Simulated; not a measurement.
# 1T-CaClBr monolayer in a perpendicular field, part 2 of 2

What dipole does a perpendicular field induce in the 1T-CaClBr monolayer, and does the gap follow? A positive field points along +c.

Plane-wave DFT, PBE-D3(BJ), built-in PAW.

So far, gap on the k-mesh (eV): step 2 (relaxation) 5.13.

### Step 3. Single point, field 0, start network

A sawtooth potential applies the field, turning back in the middle of the vacuum. With the dipole correction the typed value is the field outside the slab. The induced dipole is small, so the SCF threshold is tight.

The cell differs from the one that the last finished run ended in (c 37.235 → 20.999 Å).

Input file input.yaml:

```yaml
crystal:
  lattice:
    - [4.1407940873, 0.0, 0.0]
    - [-2.0703970436, 3.5860328714, 0.0]
    - [0.0, 0.0, 20.9987545172]
  atoms:
    - { symbol: Br, position: [0.6666666667, 0.3333333333, 0.4285968481] }
    - { symbol: Ca, position: [0.0, 0.0, 0.5059121634] }
    - { symbol: Cl, position: [0.3333333333, 0.6666666667, 0.5714031519] }
kpoints:
  mp_grid: { grid: [12, 12, 1] }
  band_path:
    path: [[0, 0, 0], [0.5, 0, 0], [0.33333333, 0.33333333, 0], [0, 0, 0]]
    npoints: 16
hamiltonian:
  xc: pbe
  dispersion: d3bj
scf:
  occupations: { method: fermi_dirac, width: 0.02585 }
  convergence: { dr2_threshold: 1.0e-10 }
efield:
  axis: 3
  dipole_correction: true
  ramp_position: 0.97
  ramp_width: 0.06
  amplitude: 0
output:
  dos: { projected: true, e_range: [-6, 5] }
  write_potential: true
  write_density: true
  volumetric_format: npy
  elf: true
```

Launch:

```
dft run input.yaml --threads 2 --pin off --max-ram 3072MiB --backend cpu --events-out ev --progress --plain --runs-dir out
```

Numbers of over 12 decimals in the logs are rounded to 6 here.

What it wrote:

```text
[...]
Crystal: 3 atoms, lattice volume = 311.811 Å³
Basis set: ecut = 420 eV, 6023 PW (Γ)
Bands: 16, of which v1, the nominal top of the filled ones, is band 12 counted from 1 (11 counted from 0)
Symmetry: 6 space group operations
[...]
k-points: 19 of 144 (time reversal used)
[...]
SCF iter   1: F=—  HF=-5686.711718 eV  |F-HF|=—  |Δ(HF+E_count)|=         —  Δρ=4.77e-4  dr2=4.36e-3  ethr=1.77e-3  p=0.023 e·Å  D=1.32e-2 V/Å  ΔV_dip=-0.28 eV  dr2_dipole=1.12e-4  V_vac-E_F(+/−)=4.83/5.11 eV  ⟨swp⟩=14.6  Hψ=3043  notcnv=0
efield: sawtooth ramp at fractional position 0.9700 (set: `efield.ramp_position`, or a place that a band, a saddle search or an elastic batch's reference lends), width 0.0600; the density the first Hamiltonian is built on has a dipole p = 0.023 e·Å; the dipole correction subtracts the counter field D = 1.32e-2 V/Å, which shifts the + side's vacuum level by -0.28 eV against the − side's; the planar-averaged density in the ramp window peaks in size at 3.9e-6 e/Å³
[...]
SCF iter   2: F=—  HF=-5686.714928 eV  |F-HF|=—  |Δ(HF+E_count)|=   3.21e-3  Δρ=6.16e-4  dr2=3.72e-3  ethr=1.82e-5  p=0.028 e·Å  D=1.63e-2 V/Å  ΔV_dip=-0.34 eV  dr2_dipole=1.47e-4  V_vac-E_F(+/−)=4.88/5.22 eV  ⟨swp⟩=2.4  Hψ=735  notcnv=0
[...]
SCF iter  10: F=-5686.714132 eV  HF=-5686.714132 eV  |F-HF|=6.37e-12  |Δ(HF+E_count)|=  8.91e-11  Δρ=4.21e-8  dr2=3.95e-12  ethr=1.00e-12  p=0.022 e·Å  D=1.25e-2 V/Å  ΔV_dip=-0.26 eV  dr2_dipole=4.24e-14  V_vac-E_F(+/−)=4.94/5.20 eV  ⟨swp⟩=3.6  Hψ=786  notcnv=0
SCF 1 converged in 10 iterations: F = -5686.714132 eV  dr2 = 3.95e-12
[...]
NSCF: frozen V_eff on 49 k-points
efield: sawtooth ramp at fractional position 0.9700 (kept from the solve that this one continues, or follows in the run), width 0.0600; the density the first Hamiltonian is built on has a dipole p = 0.022 e·Å; the dipole correction subtracts the counter field D = 1.25e-2 V/Å, which shifts the + side's vacuum level by -0.26 eV against the − side's; the planar-averaged density in the ramp window peaks in size at 2.5e-7 e/Å³
[...]
SCF converged after 10 iterations
Free energy (F): -5686.714132 eV
[...]
Internal energy: -5686.714132 eV  (E = F + TS)
E sigma→0 (E₀):  -5686.714132 eV
Fermi energy:    -2.299629 eV
Dipole field:    D = 0.012509 V/Å  (p = 0.021556 e·Å, saw-weighted, corrected)
Work function:   Φ+ = 4.9354 eV   Φ− = 5.1981 eV
Levels:          The Fermi level and band energies are counted from a zero that moves with the ramp; work functions are not
[...]
--- Band table (eV; the first three rows and the last of 19) ---
  k-point 0: bands = [... 8 lower, -6.1660, -5.2238, -4.8628, -4.8628, 0.6522, 1.0162, 1.0162, 1.4464]
  k-point 1: bands = [... 8 lower, -6.1662, -5.2128, -4.9709, -4.8946, 0.8065, 0.9725, 1.0909, 1.4762]
  k-point 2: bands = [... 8 lower, -6.1676, -5.3783, -5.0697, -4.9776, 0.7404, 1.2931, 1.3084, 1.5558]
  k-point 18: bands = [... 8 lower, -6.3934, -5.7109, -5.6943, -5.3684, 1.3032, 1.3179, 1.5938, 2.5144]
```

Run time: 23 s. Hardware: 2 threads of Intel Xeon at 2.50GHz (Skylake/Cascade Lake), shared host; peak memory 0.51 GiB; 43 s of CPU time.

The column dr2 measures how far the density is from self-consistency, as an energy; F and HF (Harris–Foulkes) agree once it is small.

This step gave:

```
dipole along the normal            : 0.02156 e·Å
gap along the path                 : 5.129 eV
smallest direct gap along the path : 5.515 eV
step between the vacuum levels     : -0.2627 eV
ionisation energy, upper face      : 7.499 eV
electron affinity, upper face      : 2.370 eV
ionisation energy, lower face      : 7.761 eV
gap, the smaller of path and mesh  : 5.129 eV
```

Running mean over a fixed 2.8 Å (it still follows the layers) of the planar mean; the ramp of the sawtooth is left out. Electron's electrostatic potential energy less the Fermi level against z:

| z (Å) | electron's electrostatic potential energy less the Fermi level (eV) |
| --- | --- |
| 2.92 | 5.20 |
| 3.35 | 5.20 |
| 3.79 | 5.20 |
| 4.08 | 5.20 |
| 4.52 | 5.20 |
| 4.96 | 5.20 |
| 5.40 | 5.19 |
| 5.83 | 5.18 |
| 6.12 | 5.16 |
| 6.56 | 5.05 |
| 7.00 | 4.58 |
| 7.44 | 3.14 |
| 7.87 | 1.17 |
| 8.31 | -0.445 |
| 8.60 | -1.26 |
| 9.04 | -2.85 |
| 9.48 | -4.66 |
| 9.92 | -5.56 |
| 10.35 | -5.36 |
| 10.65 | -5.11 |
| 11.08 | -4.82 |
| 11.52 | -4.12 |
| 11.96 | -2.47 |
| 12.40 | -0.604 |
| 12.69 | 0.410 |
| 13.12 | 1.88 |
| 13.56 | 3.42 |
| 14.00 | 4.48 |
| 14.44 | 4.83 |
| 14.87 | 4.91 |
| 15.17 | 4.93 |
| 15.60 | 4.93 |
| 16.04 | 4.93 |
| 16.48 | 4.94 |
| 16.92 | 4.94 |
| 17.21 | 4.94 |
| 17.64 | 4.94 |
| 18.08 | 4.94 |

The density of states has structure finer than the step of the table below, so its rows give means over 0.2 eV, whole bins alone (the curve runs from -6 to 3.43 eV). Peaks (eV: height): -4.57: 9.96, -4.21: 52.2, -3.88: 21.3, -3.49: 23.6, -3.05: 13.6.

The density of states by energy, zero at the Fermi level of the run, which the smearing sets inside the gap; means over each step:

energy (eV), density of states (states/eV a cell) and a bar:
```
     -5.0        0.0 
     -4.8        1.6 #####
     -4.6        5.2 ###############
     -4.4        3.8 ###########
     -4.2        9.9 #############################
     -4.0        6.7 ####################
     -3.8        3.6 ##########
     -3.6        1.2 ###
     -3.4        7.3 #####################
     -3.2        3.2 #########
     -3.0       10.3 ##############################
     -2.8        6.5 ###################
     -2.6        1.5 ####
     -2.4        0.0 
     -2.2        0.0 
     -2.0        0.0 
     -1.8        0.0 
     -1.6        0.0 
     -1.4        0.0 
     -1.2        0.0 
     -1.0        0.0 
     -0.8        0.0 
     -0.6        0.0 
     -0.4        0.0 
     -0.2        0.0 
      0.0        0.0 
      0.2        0.0 
      0.4        0.0 
      0.6        0.0 
      0.8        0.0 
      1.0        0.0 
      1.2        0.0 
      1.4        0.0 
      1.6        0.0 
      1.8        0.0 
      2.0        0.0 
      2.2        0.0 
      2.4        0.0 
      2.6        1.2 ###
      2.8        2.4 #######
      3.0        3.7 ###########
      3.2        2.1 ######
```

Projected DOS per atom over height of the atomic layer and energy from the Fermi level. Layers: Br Ca Cl from below.

Ten even steps from '0' (0.0 states/eV) to '9' (6.8 states/eV), each cell a mean:
```
000
000
000
000
000
000
000
000
000
000
000
000
000
000
701
601
201
209
104
000
000
000
```
Columns: height of the atomic layer (Å) from 9 to 12.0 (not evenly spaced); rows upwards: energy from the Fermi level (eV) from -5.96 to 3.4.

Electronic bands along the path, in eV, zero at the Fermi level of the run, which the smearing sets inside the gap:

| point | band 9 | band 10 | band 11 | band 12 | band 13 | band 14 | band 15 | band 16 |
| --- | --- | --- | --- | --- | --- | --- | --- | --- |
| Γ | -3.87 | -2.92 | -2.56 | -2.56 | 2.95 | 3.32 | 3.32 | 3.75 |
| halfway | -3.87 | -3.36 | -2.81 | -2.78 | 2.87 | 3.84 | 3.87 | 4.08 |
| M | -3.89 | -3.48 | -3.04 | -2.97 | 2.57 | 4.21 | 4.43 | 4.95 |
| halfway | -4.02 | -3.45 | -3.20 | -3.04 | 2.94 | 3.99 | 4.16 | 4.82 |
| K | -4.09 | -3.41 | -3.39 | -3.07 | 3.60 | 3.62 | 3.89 | 4.81 |
| halfway | -3.93 | -3.43 | -2.91 | -2.83 | 3.13 | 3.42 | 4.16 | 4.27 |
| Γ | -3.87 | -2.92 | -2.56 | -2.56 | 2.95 | 3.32 | 3.32 | 3.75 |

Electrostatic potential energy in the ca plane at fractional y = 0.000, with atoms of Ca within 0.2 Å of it. With pseudopotentials it is smooth inside the atoms' cores, unlike the true potential.

Ten even steps from '0' (-25 eV) to '9' (3 eV), each cell a mean:
```
99999999999999999999861000057899999999999999
99999999999999999999874000368999999999999999
99999999999999999999887545688999999999999999
99999999999999999998888777888999999999999999
99999999999999999998888888888999999999999999
99999999999999999988888888888999999999999999
99999999999999999998888888888999999999999999
99999999999999999999887766788999999999999999
99999999999999999999875212578999999999999999
99999999999999999999862000168899999999999999
99999999999999999998750000057899999999999999
```
Columns run along c (16.0 Å, from fractional 0.09 to 0.85 of the cell; values clipped at the 3rd and 97th percentile), rows up along a (4.1 Å). Atoms in or near the plane, at fractional coordinates: Ca at (0.51, 0.00).

Valence density in the ca plane at fractional y = 0.000, with atoms of Ca within 0.2 Å of it. It is the smooth field of the valence electrons, not physical close to the nuclei.

Ten steps, logarithmic in the rise over the least value, from '0' (0.0 e/Å³) to '9' (6.5 e/Å³), each cell a mean:
```
00000000000000000000126899620000000000000000
00000000000000000001124676421000000000000000
00000000000000000011222333211100000000000000
00000000000000000122222111222210000000000000
00000000000000000123332111233210000000000000
00000000000000000123332111233210000000000000
00000000000000000123322111222210000000000000
00000000000000000112222222222110000000000000
00000000000000000011113555311000000000000000
00000000000000000000125888520000000000000000
00000000000000000000126999730000000000000000
```
Columns run along c (16.0 Å, from fractional 0.09 to 0.85 of the cell), rows up along a (4.1 Å). Atoms in or near the plane, at fractional coordinates: Ca at (0.51, 0.00).

ELF in the ca plane at fractional y = 0.000, with atoms of Ca within 0.2 Å of it. It is the smooth field of the valence electrons, not physical close to the nuclei.

Values, 6 rows by 16 columns, each cell a mean:
```
0.00 0.00 0.00 0.00 0.00 0.00 0.04 0.08 0.74 0.65 0.04 0.01 0.00 0.00 0.00 0.00
0.00 0.00 0.00 0.00 0.00 0.06 0.34 0.43 0.19 0.18 0.36 0.15 0.01 0.00 0.00 0.00
0.00 0.00 0.00 0.00 0.01 0.18 0.63 0.76 0.26 0.38 0.71 0.37 0.04 0.00 0.00 0.00
0.00 0.00 0.00 0.00 0.01 0.15 0.59 0.72 0.21 0.31 0.67 0.33 0.03 0.00 0.00 0.00
0.00 0.00 0.00 0.00 0.00 0.03 0.22 0.27 0.33 0.27 0.21 0.09 0.01 0.00 0.00 0.00
0.00 0.00 0.00 0.00 0.00 0.00 0.02 0.08 0.79 0.73 0.03 0.01 0.00 0.00 0.00 0.00
```
Columns run along c (16.0 Å, from fractional 0.09 to 0.85 of the cell), rows up along a (4.1 Å). Atoms in or near the plane, at fractional coordinates: Ca at (0.51, 0.00).

The gap is 5.13 eV, with the valence edge 7.50 eV and the conduction edge 2.37 eV under the upper vacuum level.

### Step 4. Single point, field 0.1 V/Å

input.yaml, as its differences from that of step 3:

```diff
@@ -23,7 +23,6 @@
   dipole_correction: true
-  ramp_position: 0.97
-  ramp_width: 0.06
-  amplitude: 0
+  ramp_position: 0.9286
+  ramp_width: 0.1429
+  amplitude: 0.1
 output:
-  dos: { projected: true, e_range: [-6, 5] }
   write_potential: true
@@ -31,2 +30 @@
   volumetric_format: npy
-  elf: true
```

What it wrote:

```text
[...]
Crystal: 3 atoms, lattice volume = 311.811 Å³
Basis set: ecut = 420 eV, 6023 PW (Γ)
Bands: 16, of which v1, the nominal top of the filled ones, is band 12 counted from 1 (11 counted from 0)
Symmetry: 6 space group operations
[...]
k-points: 19 of 144 (time reversal used)
[...]
--- Band table (eV; the first three rows and the last of 19) ---
  k-point 0: bands = [... 8 lower, -6.1420, -5.2436, -4.8983, -4.8983, 0.6532, 1.0107, 1.0107, 1.4375]
  k-point 1: bands = [... 8 lower, -6.1418, -5.2340, -5.0051, -4.9306, 0.8088, 0.9688, 1.0854, 1.4671]
  k-point 2: bands = [... 8 lower, -6.1419, -5.4132, -5.0918, -5.0149, 0.7351, 1.2875, 1.3244, 1.5478]
  k-point 18: bands = [... 8 lower, -6.3965, -5.7413, -5.6995, -5.4105, 1.3018, 1.3138, 1.5859, 2.5016]
[key lines of the parts left out:]
SCF converged after 11 iterations
Free energy (F): -5686.717911 eV
Fermi energy:    -2.320138 eV
Dipole field:    D = 0.031360 V/Å  (p = 0.054038 e·Å, saw-weighted, corrected)
```

It took 23 s on 2 threads; peak memory 0.49 GiB.

The dipole is 0.0540 e·Å, 0.0325 e·Å from its value without field, and the gap 5.159 eV.

### Step 5. Atoms held, field -0.1 V/Å

input.yaml, as its differences from that of step 4:

```diff
@@ -25,3 +25,3 @@
   ramp_width: 0.1429
-  amplitude: 0.1
+  amplitude: -0.1
 output:
```

What it wrote:

```text
[...]
Crystal: 3 atoms, lattice volume = 311.811 Å³
Basis set: ecut = 420 eV, 6023 PW (Γ)
Bands: 16, of which v1, the nominal top of the filled ones, is band 12 counted from 1 (11 counted from 0)
Symmetry: 6 space group operations
[...]
k-points: 19 of 144 (time reversal used)
[...]
--- Band table (eV; the first three rows and the last of 19) ---
  k-point 0: bands = [... 8 lower, -6.1912, -5.2030, -4.8273, -4.8273, 0.6380, 1.0210, 1.0210, 1.4380]
  k-point 1: bands = [... 8 lower, -6.1919, -5.1908, -4.9366, -4.8587, 0.7912, 0.9733, 1.0958, 1.4678]
  k-point 2: bands = [... 8 lower, -6.1946, -5.3432, -5.0469, -4.9406, 0.7439, 1.2748, 1.2980, 1.5453]
  k-point 18: bands = [... 8 lower, -6.3954, -5.6856, -5.6795, -5.3267, 1.3034, 1.3212, 1.6009, 2.5260]
[key lines of the parts left out:]
SCF converged after 11 iterations
Free energy (F): -5686.713600 eV
Fermi energy:    -2.279638 eV
Dipole field:    D = -0.006340 V/Å  (p = -0.010925 e·Å, saw-weighted, corrected)
```

It took 24 s on 2 threads; peak memory 0.49 GiB.

The dipole is -0.0109 e·Å, -0.0325 e·Å from its value without field, and the gap 5.098 eV.

### Step 6. Response, atoms held

This step: plane-wave DFT, PBE-D3(BJ), built-in PAW; response to a field along the normal, atoms held.

The dipoles give the slope, and the difference of two potentials shows where the field is screened.

This step gave:

```yaml
equivalent_conductor_thickness_p_eps_0ae: 3.958 Å
distance_between_the_outer_atoms: 2.999 Å
```

Table of dipole of the cell by applied field:

```
applied field (V/Å)  dipole of the cell (e·Å)
            -0.1000                   -0.0109
             0.0000                    0.0216
             0.1000                    0.0540
```

Local field over the applied field, running mean. From the potentials at -0.1 and 0.1 V/Å; running mean over 2.5 Å. Local field over applied field against z:

```
z (Å)  local field over applied field
 4.08                           1.000
 4.37                           1.000
 4.81                           0.999
 5.10                           0.998
 5.54                           0.993
 5.83                           0.986
 6.12                           0.972
 6.56                           0.931
 6.85                           0.881
 7.15                           0.812
 7.58                           0.681
 7.87                           0.587
 8.31                           0.447
 8.60                           0.366
 8.90                           0.303
 9.33                           0.252
 9.62                           0.244
 9.92                           0.249
10.35                           0.263
10.65                           0.273
11.08                           0.288
11.37                           0.301
11.67                           0.323
12.10                           0.386
12.40                           0.448
12.69                           0.524
13.12                           0.651
13.42                           0.736
13.85                           0.852
14.14                           0.910
14.44                           0.950
14.87                           0.981
15.17                           0.990
15.46                           0.995
15.89                           0.998
16.19                           0.999
16.62                           1.000
16.92                           1.000
```

Electrons, planar mean, per unit field. Induced electron density against z:

```csv
z (Å),induced electron density (e/Å³ per V/Å)
4.08,6.0e-7
4.52,1.9e-6
4.96,6.1e-6
5.40,1.9e-5
5.83,5.8e-5
6.27,1.7e-4
6.71,4.5e-4
7.15,0.00110
7.58,0.00235
8.02,0.00348
8.46,0.00231
8.90,7.3e-4
9.33,-1.3e-5
9.77,-0.00136
10.21,-0.00107
10.79,4.3e-4
11.23,9.7e-4
11.67,1.6e-4
12.10,-8.8e-4
12.54,-0.00249
12.98,-0.00314
13.42,-0.00187
13.85,-8.2e-4
14.29,-3.2e-4
14.73,-1.1e-4
15.17,-3.8e-5
15.60,-1.2e-5
16.04,-3.8e-6
16.48,-1.1e-6
16.92,-3.6e-7
```

The smaller of the gaps on the path and on the k-mesh, counted as 0 under 0.03 eV; in a wide-gap layer a fall can come from a state in the tilted vacuum. Table of gap by applied field:

| applied field (V/Å) | gap (eV) |
| --- | --- |
| -0.1000 | 5.10 |
| 0.0000 | 5.13 |
| 0.1000 | 5.16 |

By hand: between -0.1 and 0.1 V/Å the dipole changes by 0.06496 e·Å, a slope of 0.3248 e·Å²/V. A perfect conductor of thickness t has p = ε₀AEt, so t = 180.95 × 0.3248 / 14.849 = 3.96 Å (e/ε₀ = 180.95 V·Å, A in Å²).

The induced dipole is that of a conductor 3.96 Å thick.

### Step 7. Outcome

| Property | Result |
| --- | --- |
| gap without field | 5.13 eV |
| ionisation energy, upper face | 7.50 eV |
| electron affinity, upper face | 2.37 eV |
| step between the vacuum levels | -0.263 eV |
| equivalent conductor thickness, atoms held | 3.96 Å |

In words: The induced dipole equals that of a perfect conductor 3.96 Å thick, while the outer atoms lie 3.00 Å apart; an out-of-plane ε follows only once a thickness t is chosen, by 1 − 1/ε = 3.96 Å / t. The two faces differ: the vacuum level above lies 0.26 eV lower than the one below. The gap goes from 5.13 eV to 5.10 eV at -0.1 V/Å. Semilocal functionals give gaps that are too small, and excitons are not included. Spin-orbit coupling is left out.

[Logs are printed without paths, hosts, clocks, repeated set-up lines and the standing remarks that a program may print on its own settings, such as how far it seeks lower states.]

[Hosts, paths, dates, database ids (printed as entryN), source tags and the programs' standing remarks are cut or masked in the printed files.]

[Maps of the electrostatic potential energy from the program leave out the sawtooth potential of an applied field or a dipole correction, so their vacuum need not be flat; planar profiles and work functions include it.]

[The density of states shown here was stored with 400 of the rows of the run's finer table, so its peaks can read low, often by over a quarter, or be missed, and its means over a window can be off by a tenth or more.]
